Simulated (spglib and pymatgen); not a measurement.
Space group P-1 (No. 2); a = 6.811 Å, b = 7.042 Å, c = 7.741 Å, α = 83.53°, β = 81.30°, γ = 82.75°

```
atom  site  symmetry       x       y       z
----  ----  --------  ------  ------  ------
Na      2i         1  0.4665  0.3726  0.3383
Ca      2i         1  0.0128  0.7276  0.6382
P       2i         1  0.1677  0.2021  0.7233
P       2i         1  0.1887  0.6648  0.0538
P       2i         1  0.6151  0.1158  0.7212
O       2i         1  0.0846  0.0427  0.6544
O       2i         1  0.3774  0.1369  0.7897
O       2i         1  0.1720  0.3830  0.5965
O       2i         1  0.0429  0.2425  0.9124
O       2i         1  0.7651  0.3422  0.1411
O       2i         1  0.2139  0.4851  0.1756
O       2i         1  0.3106  0.8288  0.1039
O       2i         1  0.6595  0.2663  0.5699
O       2i         1  0.3196  0.0923  0.2989
```

**Question.** How many optical modes are there at Γ, of which symmetry, and which show in IR and Raman spectra?

**Answer.** Point group -1, 28 atoms in the primitive cell, 84 modes. Γ = 42Ag + 42Au. Acoustic: 3Au. IR active: 39Au. Raman active: 42Ag. Silent: none. (Labels as in phonopy's character tables, standard setting.)

The structure is the DFT-relaxed one (GGA, GGA+U or r2SCAN) of Materials Project entry mp-1020683. (spglib and pymatgen; tolerance 0.01 Å.)
